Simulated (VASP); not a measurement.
# InNi2SbO6: structure and properties in VASP, part 7 of 12

Wanted: the relaxed cell of InNi2SbO6 and its properties. The start is a computed cell from the Materials Project.

VASP 6.6.1; PBEsol, DFT+U (Ni d 5 eV), spin-polarised from an antiferromagnetic start; plane waves and PAW (In_d, Ni, Sb, O).

Still holding for the runs below: The magnetic state follows from one typed start and may not be the lowest.

So far, gap on the k-mesh (eV): step 2 (full relaxation (PBEsol + U)) 1.58; step 6 (density of states (PBEsol + U)) 1.57.

### 7. Vibrations at Γ (PBEsol + U)

Zone-centre modes test whether the atoms sit at a minimum within this cell. IBRION = 6 takes the force constants from differences of forces between displaced cells, so the forces must be tight.

INCAR reads:

```
SYSTEM = InNi2SbO6
PREC = Accurate
ENCUT = 520
EDIFF = 1E-08
NELM = 100
ISMEAR = 0
SIGMA = 0.05
LREAL = .FALSE.
ALGO = Normal
GGA = PS
NBANDS = 53
ISPIN = 2
MAGMOM = 0.003 1.701 -1.707 -0.003 0.005 0.005 0.005 -0.004 -0.004 -0.004
LDAU = .TRUE.
LDAUTYPE = 2
LDAUL = -1 2 -1 -1
LDAUU = 0 5 0 0
LDAUJ = 0 0 0 0
LDAUPRINT = 1
LASPH = .TRUE.
LMAXMIX = 4
LORBIT = 11
LWAVE = .FALSE.
LCHARG = .FALSE.
KPAR = 8
IBRION = 6
NFREE = 2
POTIM = 0.015
ISIF = 2
NSW = 1
```

POSCAR reads:

```
InNi2SbO6
1.0
    2.5991060350      1.5006419776      4.6602525691
   -2.5991470921      1.5005708647      4.6602525691
    0.0000410571     -3.0012128423      4.6602525691
In Ni Sb O
1 2 1 6
Direct
    0.2065022235      0.2065022235      0.2065022235
    0.9995977795      0.9995977795      0.9995977795
    0.4944975019      0.4944975019      0.4944975019
    0.6966819362      0.6966819362      0.6966819362
    0.7827743529      0.0912585939      0.4079672835
    0.0912585939      0.4079672835      0.7827743529
    0.4079672835      0.7827743529      0.0912585939
    0.2966428013      0.8790321600      0.6214436973
    0.8790321600      0.6214436973      0.2966428013
    0.6214436973      0.2966428013      0.8790321600
```

KPOINTS reads:

```
Automatic mesh
0
Gamma
6 6 6
0 0 0
```

PAW data sets: In_d, Ni, Sb and O (PBE family, release 64).

Run with:

```sh
$ mpirun -np 8 vasp_std
```

What it wrote:

```text
[... set-up lines as in an earlier step ...]
 entering main loop
       N       E                     dE             d eps       ncg     rms          rms(c)
DAV:   1     0.901054071870E+03    0.90105E+03   -0.32906E+04  8517   0.171E+03
DAV:   2     0.880199864013E+02   -0.81303E+03   -0.74974E+03  9056   0.471E+02
DAV:   3    -0.577620086987E+02   -0.14578E+03   -0.14063E+03  9563   0.201E+02
DAV:   4    -0.661076124695E+02   -0.83456E+01   -0.82127E+01 10339   0.506E+01
DAV:   5    -0.663583295682E+02   -0.25072E+00   -0.25002E+00 10995   0.946E+00    0.304E+01
DAV:   6    -0.604879435528E+02    0.58704E+01   -0.91008E+01 13195   0.992E+01    0.338E+01
DAV:   7    -0.599946225686E+02    0.49332E+00   -0.15830E+01 11019   0.645E+01    0.141E+01
DAV:   8    -0.603090740463E+02   -0.31445E+00   -0.35671E+00 12224   0.168E+01    0.931E+00
DAV:   9    -0.604220758969E+02   -0.11300E+00   -0.46241E-01 11193   0.873E+00    0.379E+00
DAV:  10    -0.604421602291E+02   -0.20084E-01   -0.10706E-01 15008   0.528E+00    0.113E+00
DAV:  11    -0.604456810461E+02   -0.35208E-02   -0.52852E-02  9404   0.157E+00    0.851E-01
DAV:  12    -0.604478149632E+02   -0.21339E-02   -0.30192E-03 13432   0.803E-01    0.264E-01
DAV:  13    -0.604481079947E+02   -0.29303E-03   -0.11625E-03 11086   0.286E-01    0.908E-02
DAV:  14    -0.604480841621E+02    0.23833E-04   -0.34811E-04 10519   0.208E-01    0.591E-02
DAV:  15    -0.604481032323E+02   -0.19070E-04   -0.10298E-04 10136   0.128E-01    0.276E-02
DAV:  16    -0.604481150983E+02   -0.11866E-04   -0.33768E-05 12081   0.470E-02    0.109E-02
DAV:  17    -0.604481184476E+02   -0.33493E-05   -0.48391E-06 12352   0.199E-02    0.884E-03
DAV:  18    -0.604481230730E+02   -0.46254E-05   -0.70698E-06 13727   0.233E-02    0.601E-03
DAV:  19    -0.604481268091E+02   -0.37361E-05   -0.68967E-06 12971   0.237E-02    0.429E-03
DAV:  20    -0.604481293870E+02   -0.25780E-05   -0.67294E-06 12421   0.207E-02    0.306E-03
DAV:  21    -0.604481308752E+02   -0.14881E-05   -0.42988E-06 12710   0.160E-02    0.213E-03
DAV:  22    -0.604481317681E+02   -0.89293E-06   -0.44139E-06 11993   0.165E-02    0.116E-03
DAV:  23    -0.604481319716E+02   -0.20349E-06   -0.11227E-06 12681   0.748E-03    0.706E-04
DAV:  24    -0.604481320368E+02   -0.65221E-07   -0.34034E-07  9918   0.448E-03    0.561E-04
DAV:  25    -0.604481320442E+02   -0.74206E-08   -0.81037E-08  8296   0.196E-03
   1 F= -.60448132E+02 E0= -.60448132E+02  d E =-.669806E-13  mag=     0.0000
 Found    14 degrees of freedom:
 Finite differences POTIM= 0.01500 DOF=  14
 bond charge predicted
       N       E                     dE             d eps       ncg     rms          rms(c)
DAV:   1    -0.604441591501E+02    0.39729E-02   -0.11948E+00 29590   0.301E+00    0.257E-01
DAV:   2    -0.604463067964E+02   -0.21476E-02   -0.22833E-02 26860   0.602E-01    0.771E-02
DAV:   3    -0.604463600322E+02   -0.53236E-04   -0.84038E-04 36949   0.121E-01    0.826E-02
DAV:   4    -0.604463591957E+02    0.83644E-06   -0.25230E-05 35158   0.393E-02    0.530E-02
DAV:   5    -0.604463595319E+02   -0.33614E-06   -0.14376E-05 35615   0.352E-02    0.128E-02
DAV:   6    -0.604463596265E+02   -0.94674E-07   -0.24448E-06 29188   0.138E-02    0.816E-03
DAV:   7    -0.604463595715E+02    0.54987E-07   -0.57001E-07 33590   0.818E-03    0.407E-03
DAV:   8    -0.604463595291E+02    0.42483E-07   -0.11487E-07 33504   0.373E-03    0.162E-03
DAV:   9    -0.604463595346E+02   -0.55752E-08   -0.70117E-08 28828   0.197E-03
   2 F= -.60446360E+02 E0= -.60446360E+02  d E =-.720829E-13  mag=     0.0000
[... from here on, the cycles between the ionic steps are left out ...]
   3 F= -.60446326E+02 E0= -.60446326E+02  d E =-.386499E-13  mag=     0.0000
   4 F= -.60446899E+02 E0= -.60446899E+02  d E =-.324294E-13  mag=     0.0000
   5 F= -.60446684E+02 E0= -.60446684E+02  d E =-.578132E-13  mag=     0.0000
   6 F= -.60446587E+02 E0= -.60446587E+02  d E =-.733150E-13  mag=     0.0000
   7 F= -.60446573E+02 E0= -.60446573E+02  d E =-.764697E-13  mag=     0.0000
   8 F= -.60446868E+02 E0= -.60446868E+02  d E =-.111892E-12  mag=     0.0000
   9 F= -.60446781E+02 E0= -.60446781E+02  d E =-.452586E-13  mag=     0.0000
  10 F= -.60446847E+02 E0= -.60446847E+02  d E =-.429626E-13  mag=     0.0000
  11 F= -.60446861E+02 E0= -.60446861E+02  d E =-.440275E-13  mag=     0.0000
  12 F= -.60446686E+02 E0= -.60446686E+02  d E =-.333887E-13  mag=    -0.0000
  13 F= -.60446911E+02 E0= -.60446911E+02  d E =-.221543E-12  mag=     0.0000
  14 F= -.60444642E+02 E0= -.60444642E+02  d E =-.133462E-12  mag=     0.0000
  15 F= -.60444679E+02 E0= -.60444679E+02  d E =-.113717E-12  mag=     0.0000
  16 F= -.60444763E+02 E0= -.60444763E+02  d E =-.215216E-13  mag=     0.0000
  17 F= -.60444725E+02 E0= -.60444725E+02  d E =-.518514E-12  mag=     0.0000
  18 F= -.60446990E+02 E0= -.60446990E+02  d E =-.846452E-13  mag=     0.0000
  19 F= -.60446817E+02 E0= -.60446817E+02  d E =-.312029E-13  mag=     0.0000
  20 F= -.60446556E+02 E0= -.60446556E+02  d E =-.159121E-12  mag=     0.0000
  21 F= -.60446490E+02 E0= -.60446490E+02  d E =-.360969E-14  mag=     0.0000
  22 F= -.60446906E+02 E0= -.60446906E+02  d E =-.296491E-13  mag=     0.0000
  23 F= -.60446927E+02 E0= -.60446927E+02  d E =-.126081E-12  mag=     0.0000
  24 F= -.60446329E+02 E0= -.60446329E+02  d E =-.112698E-13  mag=     0.0000
  25 F= -.60446390E+02 E0= -.60446390E+02  d E =-.100591E-12  mag=     0.0000
  26 F= -.60446640E+02 E0= -.60446640E+02  d E =-.116412E-13  mag=     0.0000
  27 F= -.60446752E+02 E0= -.60446752E+02  d E =-.856550E-13  mag=     0.0000
  28 F= -.60446818E+02 E0= -.60446818E+02  d E =-.130507E-12  mag=     0.0000
 Finite differences progress:
  Degree of freedom:  14/ 14
  Displacement:        1/  2
  Total:              27/ 28
 bond charge predicted
       N       E                     dE             d eps       ncg     rms          rms(c)
DAV:   1    -0.604423359065E+02    0.44826E-02   -0.32741E+00 23744   0.827E+00    0.430E-01
DAV:   2    -0.604470977697E+02   -0.47619E-02   -0.58634E-02 28776   0.163E+00    0.261E-01
DAV:   3    -0.604469091004E+02    0.18867E-03   -0.23485E-03 28314   0.560E-01    0.218E-01
DAV:   4    -0.604468093677E+02    0.99733E-04   -0.44053E-04 29656   0.204E-01    0.752E-02
DAV:   5    -0.604468196048E+02   -0.10237E-04   -0.16465E-04 30181   0.106E-01    0.404E-02
DAV:   6    -0.604468255579E+02   -0.59530E-05   -0.31445E-05 28984   0.465E-02    0.246E-02
DAV:   7    -0.604468288525E+02   -0.32946E-05   -0.84428E-06 34719   0.219E-02    0.116E-02
DAV:   8    -0.604468319435E+02   -0.30910E-05   -0.55657E-06 33598   0.167E-02    0.542E-03
DAV:   9    -0.604468334704E+02   -0.15269E-05   -0.20920E-06 32104   0.118E-02    0.429E-03
DAV:  10    -0.604468348879E+02   -0.14176E-05   -0.20175E-06 31910   0.937E-03    0.341E-03
DAV:  11    -0.604468372382E+02   -0.23503E-05   -0.12553E-05 30272   0.234E-02    0.181E-03
DAV:  12    -0.604468377626E+02   -0.52435E-06   -0.22453E-06 31970   0.884E-03    0.131E-03
DAV:  13    -0.604468380006E+02   -0.23799E-06   -0.13238E-06 26908   0.772E-03    0.682E-04
DAV:  14    -0.604468380684E+02   -0.67851E-07   -0.59175E-07 27680   0.465E-03    0.342E-04
DAV:  15    -0.604468380790E+02   -0.10597E-07   -0.72322E-08 21221   0.160E-03    0.184E-04
DAV:  16    -0.604468380809E+02   -0.18499E-08   -0.66285E-09 15041   0.614E-04
  29 F= -.60446838E+02 E0= -.60446838E+02  d E =-.496420E-14  mag=     0.0000
 Finite differences progress:
  Degree of freedom:  14/ 14
  Displacement:        2/  2
  Total:              28/ 28
```

The job ended after 47 min (8 MPI ranks of Intel Xeon 6975P-C (Granite Rapids), shared host; peak memory 13 GiB; 5.9 h of CPU time).

From OUTCAR (step 7):

```text
   k-points           NKPTS =     40   k-points in BZ     NKDIM =     40   number of bands    NBANDS=     53

   NELECT =      74.0000    total number of electrons

atom =   2  type =  2  l = 2

 onsite density matrix

spin component  1

  0.9986 -0.0269  0.0002 -0.0070  0.0001
 -0.0269  1.0130 -0.0001 -0.0001 -0.0072
  0.0002 -0.0001  0.9764 -0.0001 -0.0001
 -0.0070 -0.0001 -0.0001  1.0129  0.0271
  0.0001 -0.0072 -0.0001  0.0271  0.9989

spin component  2

  0.6994  0.3663 -0.0016  0.0849 -0.0006
  0.3663  0.4633  0.0019 -0.0016  0.0851
 -0.0016  0.0019  0.9740  0.0016  0.0008
  0.0849 -0.0016  0.0016  0.4651 -0.3666
 -0.0006  0.0851  0.0008 -0.3666  0.6971

 occupancies and eigenvectors

  o =  0.1867  v =  0.0000  0.0000  0.0000  0.0000  0.0000  0.5364 -0.6364  0.0038 -0.4952 -0.2490      0.0000  0.0000  0.0000  0.0000  0.0000  0.0000  0.0000  0.0000  0.0000  0.0000
  o =  0.1878  v =  0.0000  0.0000  0.0000  0.0000  0.0000 -0.2493  0.4945  0.0001 -0.6342 -0.5395      0.0000  0.0000  0.0000  0.0000  0.0000  0.0000  0.0000  0.0000  0.0000  0.0000
  o =  0.9740  v =  0.0000  0.0000  0.0000  0.0000  0.0000  0.0334  0.0149 -0.9985  0.0251 -0.0315      0.0000  0.0000  0.0000  0.0000  0.0000  0.0000  0.0000  0.0000  0.0000  0.0000
  o =  0.9752  v =  0.0000  0.0000  0.0000  0.0000  0.0000  0.1669 -0.0129  0.0450  0.5931 -0.7862      0.0000  0.0000  0.0000  0.0000  0.0000  0.0000  0.0000  0.0000  0.0000  0.0000
  o =  0.9753  v =  0.0000  0.0000  0.0000  0.0000  0.0000  0.7881  0.5917  0.0302  0.0097  0.1666      0.0000  0.0000  0.0000  0.0000  0.0000  0.0000  0.0000  0.0000  0.0000  0.0000
  o =  0.9764  v =  0.0515  0.0249 -0.9964  0.0423 -0.0471  0.0000  0.0000  0.0000  0.0000  0.0000      0.0000  0.0000  0.0000  0.0000  0.0000  0.0000  0.0000  0.0000  0.0000  0.0000
  o =  0.9771  v = -0.1457  0.0441 -0.0690 -0.6115  0.7734  0.0000  0.0000  0.0000  0.0000  0.0000      0.0000  0.0000  0.0000  0.0000  0.0000  0.0000  0.0000  0.0000  0.0000  0.0000
  o =  0.9771  v = -0.7753 -0.6107 -0.0500 -0.0405 -0.1477  0.0000  0.0000  0.0000  0.0000  0.0000      0.0000  0.0000  0.0000  0.0000  0.0000  0.0000  0.0000  0.0000  0.0000  0.0000
  o =  1.0343  v = -0.5690  0.6368 -0.0043  0.4683  0.2264  0.0000  0.0000  0.0000  0.0000  0.0000      0.0000  0.0000  0.0000  0.0000  0.0000  0.0000  0.0000  0.0000  0.0000  0.0000
  o =  1.0349  v =  0.2265 -0.4678 -0.0000  0.6351  0.5714  0.0000  0.0000  0.0000  0.0000  0.0000      0.0000  0.0000  0.0000  0.0000  0.0000  0.0000  0.0000  0.0000  0.0000  0.0000

atom =   3  type =  2  l = 2

 onsite density matrix

spin component  1

  0.7100 -0.3718  0.0001  0.0435  0.0000
 -0.3718  0.4427  0.0001  0.0002  0.0434
  0.0001  0.0001  0.9771 -0.0003  0.0001
  0.0435  0.0002 -0.0003  0.4444  0.3709
  0.0000  0.0434  0.0001  0.3709  0.7102

spin component  2

  0.9934  0.0245 -0.0000 -0.0038  0.0000
  0.0245  1.0117 -0.0000  0.0000 -0.0039
 -0.0000 -0.0000  0.9793 -0.0000 -0.0000
 -0.0038  0.0000 -0.0000  1.0121 -0.0249
  0.0000 -0.0039 -0.0000 -0.0249  0.9937

 occupancies and eigenvectors

  o =  0.1789  v =  0.5759  0.8137 -0.0003 -0.0777 -0.0123  0.0000  0.0000  0.0000  0.0000  0.0000      0.0000  0.0000  0.0000  0.0000  0.0000  0.0000  0.0000  0.0000  0.0000  0.0000
  o =  0.1809  v = -0.0122  0.0776  0.0004  0.8134 -0.5764  0.0000  0.0000  0.0000  0.0000  0.0000      0.0000  0.0000  0.0000  0.0000  0.0000  0.0000  0.0000  0.0000  0.0000  0.0000
  o =  0.9737  v = -0.0104 -0.0597 -0.0071 -0.5734 -0.8170  0.0000  0.0000  0.0000  0.0000  0.0000      0.0000  0.0000  0.0000  0.0000  0.0000  0.0000  0.0000  0.0000  0.0000  0.0000
  o =  0.9738  v =  0.8174 -0.5729  0.0026  0.0596 -0.0104  0.0000  0.0000  0.0000  0.0000  0.0000      0.0000  0.0000  0.0000  0.0000  0.0000  0.0000  0.0000  0.0000  0.0000  0.0000
  o =  0.9760  v =  0.0000  0.0000  0.0000  0.0000  0.0000  0.0236  0.0718  0.0086  0.5684  0.8193      0.0000  0.0000  0.0000  0.0000  0.0000  0.0000  0.0000  0.0000  0.0000  0.0000
[...]
0.000000  0.000000  9.740141     0.101344    0.051454   -0.000000
      1.797336  0.087207  5.974445     0.047096    0.109803    0.001142
     -0.823144 -1.600142  5.974445    -0.458090   -0.020999   -0.205849
     -0.974192  1.512935  5.974445    -0.092219   -0.393103    0.204708
     -1.513702 -0.100880  8.375027     0.405268   -0.254963    0.220795
      0.669486  1.361345  8.375027     0.121218    0.298184   -0.116163
      0.844216 -1.260465  8.375027    -0.215796   -0.224384   -0.104632

   7 f  =   15.449353 THz    97.071149 2PiTHz  515.334954 cm-1    63.893362 meV
             X         Y         Z           dx          dy          dz
      0.000000 -0.000000  2.887058     0.000000    0.000000    0.057360
      0.000000 -0.000000 13.975134     0.000000    0.000000    0.098532
      0.000000 -0.000000  6.913450     0.000000    0.000000   -0.004291
      0.000000  0.000000  9.740141     0.000000   -0.000000    0.097840
      1.797336  0.087207  5.974445    -0.112158   -0.339077    0.060705
     -0.823144 -1.600142  5.974445    -0.237570    0.266670    0.060705
     -0.974192  1.512935  5.974445     0.349728    0.072407    0.060705
     -1.513702 -0.100880  8.375027     0.200784    0.292580   -0.262009
      0.669486  1.361345  8.375027     0.152990   -0.320174   -0.262009
      0.844216 -1.260465  8.375027    -0.353774    0.027594   -0.262009

   8 f  =   14.026743 THz    88.132625 2PiTHz  467.881780 cm-1    58.009921 meV
             X         Y         Z           dx          dy          dz
      0.000000 -0.000000  2.887058     0.072781   -0.044605    0.000000
      0.000000 -0.000000 13.975134     0.007547   -0.162685   -0.000000
      0.000000 -0.000000  6.913450    -0.050657   -0.079935   -0.000000
      0.000000  0.000000  9.740141    -0.024361   -0.191295    0.000000
      1.797336  0.087207  5.974445     0.169529    0.194161   -0.116003
     -0.823144 -1.600142  5.974445     0.005291    0.031710    0.199502
     -0.974192  1.512935  5.974445     0.228096   -0.029298   -0.083499
     -1.513702 -0.100880  8.375027     0.104863    0.235574   -0.315839
      0.669486  1.361345  8.375027    -0.216274    0.560048    0.025240
      0.844216 -1.260465  8.375027    -0.336708    0.119698    0.290600

   9 f  =   14.026743 THz    88.132625 2PiTHz  467.881780 cm-1    58.009921 meV
             X         Y         Z           dx          dy          dz
      0.000000 -0.000000  2.887058    -0.044605   -0.072781    0.000000
      0.000000 -0.000000 13.975134    -0.162685   -0.007547    0.000000
      0.000000 -0.000000  6.913450    -0.079935    0.050657    0.000000
      0.000000  0.000000  9.740141    -0.191295    0.024361   -0.000000
      1.797336  0.087207  5.974445    -0.063112   -0.099082   -0.163391
     -0.823144 -1.600142  5.974445     0.099338   -0.263320   -0.018766
     -0.974192  1.512935  5.974445     0.160347   -0.040515    0.182157
     -1.513702 -0.100880  8.375027     0.374639    0.403609    0.153206
      0.669486  1.361345  8.375027     0.050166    0.082472   -0.350128
      0.844216 -1.260465  8.375027     0.490515   -0.037962    0.196922
    [... 270 further lines ...]
     -1.513702 -0.100880  8.375027    -0.157660    0.103314   -0.000066
      0.669486  1.361345  8.375027    -0.157730    0.103279   -0.000016
      0.844216 -1.260465  8.375027    -0.157665    0.103236    0.000082

 ELASTIC MODULI CONTR FROM IONIC RELAXATION (kBar)
 Direction    XX          YY          ZZ          XY          YZ          ZX
 --------------------------------------------------------------------------------
 XX        -583.1206    124.1204    -37.6787      0.0286     37.2897   -144.3403
 YY         124.1204   -583.1206    -37.6787      0.0286    -37.2897    144.3403
 ZZ         -37.6787    -37.6787   -544.6029      0.0127     -0.0000     -0.0000
 XY           0.0286      0.0286      0.0127   -353.6205    144.3381     37.3137
 YZ          37.2897    -37.2897     -0.0000    144.3381   -322.6946     -0.0098
 ZX        -144.3403    144.3403     -0.0000     37.3137     -0.0098   -322.8311
 --------------------------------------------------------------------------------

 magnetization (x)
# of ion       s       p       d       tot
------------------------------------------
    1        0.002   0.001   0.001   0.003
    2        0.002   0.000   1.699   1.701
    3       -0.002  -0.000  -1.704  -1.707
    4       -0.002  -0.000  -0.001  -0.003
    5       -0.001   0.006   0.000   0.005
    6       -0.001   0.006   0.000   0.005
    7       -0.001   0.006   0.000   0.005
    8        0.001  -0.005   0.000  -0.004
    9        0.001  -0.005   0.000  -0.004
   10        0.001  -0.005   0.000  -0.004
--------------------------------------------------
tot          0.000   0.005  -0.005  -0.000

[... 7 parts as in an earlier step ...]

[... 14 further parts left out ...]
[key lines of the parts left out:]
E-fermi :   6.1372
```

CONTCAR:

```
InNi2SbO6
   1.00000000000000
     2.5991060350000001    1.5006419776000000    4.6602525690999999
    -2.5991470920999999    1.5005708647000000    4.6602525690999999
     0.0000410571000000   -3.0012128423000002    4.6602525690999999
  In              Ni              Sb              O
     1     2     1     6
Direct
     0.2065022235000029    0.2065022235000029    0.2065022235000029
     0.9995977795000002    0.9995977795000002    0.9995977795000002
     0.4944975018999997    0.4944975018999997    0.4944975018999997
     0.6966819362000010    0.6966819362000010    0.6966819362000010
     0.7827743528999989    0.0912585939000010    0.4079672834999997
     0.0912585939000010    0.4079672834999997    0.7827743528999989
     0.4079672834999997    0.7827743528999989    0.0912585939000010
     0.2955698980772992    0.8779592567772978    0.6203707940772984
     0.8790321600000013    0.6214436973000019    0.2966428013000026
     0.6214436973000019    0.2966428013000026    0.8790321600000013
```

The last energy, forces, stress and levels in OUTCAR belong to the last displaced cell, not to the cell of POSCAR.

This step gave:

```
bands                     : 53
irreducible k-points      : 40
pressure of the cell      : -0.01097 GPa
largest force of the cell : 0.006620 eV/Å
```

Transverse limit, no LO-TO splitting. The modes at Γ (shares of kinetic energy by element, %):

| mode | frequency (cm⁻¹) | symmetry | In % | Ni % | Sb % | O % |
| --- | --- | --- | --- | --- | --- | --- |
| 1 | -0.2 | acoustic | 26 | 26 | 27 | 21 |
| 2 | -0.2 | acoustic | 26 | 26 | 27 | 21 |
| 3 | -0.1 | acoustic | 25 | 26 | 27 | 21 |
| 4 | 152.4 | A | 53 | 29 | 13 | 6 |
| 5 | 183.5 | E | 62 | 15 | 16 | 7 |
| 6 | 183.5 | E | 62 | 15 | 16 | 7 |
| 7 | 198.5 | A | 12 | 61 | 19 | 8 |
| 8 | 219.3 | E | 3 | 80 | 14 | 4 |
| 9 | 219.3 | E | 3 | 80 | 14 | 4 |
| 10 | 266.7 | E | 3 | 54 | 20 | 23 |
| 11 | 266.7 | E | 3 | 54 | 20 | 23 |
| 12 | 273.5 | A | 6 | 58 | 12 | 24 |
| 13 | 297.9 | E | 2 | 10 | 4 | 84 |
| 14 | 297.9 | E | 2 | 10 | 4 | 84 |
| 15 | 331.6 | A | 2 | 19 | 20 | 58 |
| 16 | 338.1 | E | 2 | 5 | 8 | 86 |
| 17 | 338.1 | E | 2 | 5 | 8 | 86 |
| 18 | 400.6 | A | 2 | 0 | 3 | 95 |
| 19 | 412.5 | E | 1 | 7 | 2 | 90 |
| 20 | 412.5 | E | 1 | 7 | 2 | 90 |
| 21 | 437.0 | A | 0 | 5 | 0 | 95 |
| 22 | 467.9 | E | 1 | 4 | 4 | 92 |
| 23 | 467.9 | E | 1 | 4 | 4 | 92 |
| 24 | 515.3 | A | 0 | 1 | 1 | 98 |
| 25 | 540.8 | E | 1 | 0 | 1 | 97 |
| 26 | 540.8 | E | 1 | 0 | 1 | 97 |
| 27 | 593.3 | A | 0 | 0 | 5 | 95 |
| 28 | 630.9 | E | 1 | 0 | 4 | 95 |
| 29 | 630.9 | E | 1 | 0 | 4 | 95 |
| 30 | 666.9 | A | 0 | 0 | 0 | 100 |

Displacements in mode 4 (152.4 cm⁻¹), the largest set to 1:
```
In1  0.00  0.00  1.00
Ni2  0.00  0.00  0.40
Ni3  0.00  0.00 -0.95
Sb4  0.00  0.00 -0.47
O5   0.17  0.03 -0.18
O6  -0.06 -0.16 -0.18
O7  -0.11  0.13 -0.18
O8   0.03 -0.31 -0.34
O9  -0.28  0.13 -0.34
O10  0.25  0.18 -0.34
```

Displacements in mode 8 (219.3 cm⁻¹), the largest set to 1:
```
In1 -0.06 -0.14  0.00
Ni2 -0.35  0.24  0.00
Ni3  1.00  0.38  0.00
Sb4 -0.27 -0.21  0.00
O5   0.13  0.15 -0.18
O6  -0.11  0.12  0.04
O7   0.04 -0.08  0.13
O8   0.02 -0.03 -0.08
O9   0.04  0.06  0.23
O10 -0.05  0.03 -0.15
```

The three acoustic modes lie within 0.2 cm⁻¹ of zero, and all others are real. By the characters of their eigenvectors the optical modes sort into (cm⁻¹) Raman active: A 152, E 184, A 199, E 219, E 267, A 274, E 298, A 332, E 338, A 401 and more; infrared active: A 152, E 184, A 199, E 219, E 267, A 274, E 298, A 332, E 338, A 401 and more.

(Continued in part 8 of 12.)

[Lines on the potential files, build, host, timing and source positions are cut from VASP's logs without a mark.]

[Logs are printed without paths, hosts, clocks, repeated set-up lines and the standing remarks that a program may print on its own settings, such as how far it seeks lower states.]

[Hosts, paths, dates, database ids (printed as entryN), source tags and the programs' standing remarks are cut or masked in the printed files.]

[A measured line is paired with the nearest computed mode of its activity, which favours agreement.]

[In band tables of VASP the shares of atoms and orbitals are scaled to a sum of 1 inside the atoms' spheres.]
